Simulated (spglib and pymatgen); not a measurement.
# SrAl$_{2}$Au$_{3}$ in Pnma

Space group Pnma (No. 62); a = 13.332 Å, b = 5.494 Å, c = 7.023 Å, α = 90.00°, β = 90.00°, γ = 90.00°

```tsv
atom	site	symmetry	x	y	z
Sr	4c	.m.	0.0895	0.7500	0.3469
Al	8d	1	0.1509	0.0007	0.8575
Au	4c	.m.	0.2178	0.2500	0.1521
Au	4c	.m.	0.1932	0.2500	0.5585
Au	4c	.m.	0.0079	0.2500	0.0970
```

**Question.** Generate every atomic position in the conventional cell.

**Answer.** 24 atoms, in fractional coordinates:

```json
[
 {"atom": "Sr", "x": "0.0895", "y": "0.7500", "z": "0.3469"},
 {"atom": "Sr", "x": "0.4105", "y": "0.2500", "z": "0.8469"},
 {"atom": "Sr", "x": "0.5895", "y": "0.7500", "z": "0.1531"},
 {"atom": "Sr", "x": "0.9105", "y": "0.2500", "z": "0.6531"},
 {"atom": "Al", "x": "0.1509", "y": "0.0007", "z": "0.8575"},
 {"atom": "Al", "x": "0.1509", "y": "0.4993", "z": "0.8575"},
 {"atom": "Al", "x": "0.3491", "y": "0.5007", "z": "0.3575"},
 {"atom": "Al", "x": "0.3491", "y": "0.9993", "z": "0.3575"},
 {"atom": "Al", "x": "0.6509", "y": "0.0007", "z": "0.6425"},
 {"atom": "Al", "x": "0.6509", "y": "0.4993", "z": "0.6425"},
 {"atom": "Al", "x": "0.8491", "y": "0.5007", "z": "0.1425"},
 {"atom": "Al", "x": "0.8491", "y": "0.9993", "z": "0.1425"},
 {"atom": "Au", "x": "0.2178", "y": "0.2500", "z": "0.1521"},
 {"atom": "Au", "x": "0.2822", "y": "0.7500", "z": "0.6521"},
 {"atom": "Au", "x": "0.7178", "y": "0.2500", "z": "0.3479"},
 {"atom": "Au", "x": "0.7822", "y": "0.7500", "z": "0.8479"},
 {"atom": "Au", "x": "0.1932", "y": "0.2500", "z": "0.5585"},
 {"atom": "Au", "x": "0.3068", "y": "0.7500", "z": "0.0585"},
 {"atom": "Au", "x": "0.6932", "y": "0.2500", "z": "0.9415"},
 {"atom": "Au", "x": "0.8068", "y": "0.7500", "z": "0.4415"},
 {"atom": "Au", "x": "0.0079", "y": "0.2500", "z": "0.0970"},
 {"atom": "Au", "x": "0.4921", "y": "0.7500", "z": "0.5970"},
 {"atom": "Au", "x": "0.5079", "y": "0.2500", "z": "0.4030"},
 {"atom": "Au", "x": "0.9921", "y": "0.7500", "z": "0.9030"}
]
```

The structure is the DFT-relaxed one (GGA, GGA+U or r2SCAN) of Materials Project entry mp-1190136. Worked out with spglib and pymatgen to 0.01 Å.
